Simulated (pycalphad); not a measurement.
CALPHAD calculation (pycalphad, COST 507 light-alloy database (1999)), 1 atm. These are 1990s assessments: newer ones move some temperatures and phases. Phase fractions are per mole of atoms.

Task: Give the equilibrium state of Al-10.32Zn-7.51Sn (at.%) at 640 K.

Result: fcc, fraction 0.878, with 7.9 Zn, 0.03 Sn at.%; liquid, fraction 0.122, with 28.1 Zn, 61.5 Sn at.%.

Task: Give the equilibrium state of Al-10.32Zn-7.51Sn (at.%) at 400 K.

Result: fcc, fraction 0.843, with 2.6 Zn, <0.01 Sn at.%; hcp (Zn), fraction 0.081, with 99.79 Zn, 0.01 Sn at.%; bct (Sn), fraction 0.076, with 0.38 Zn, 99.39 Sn at.%.
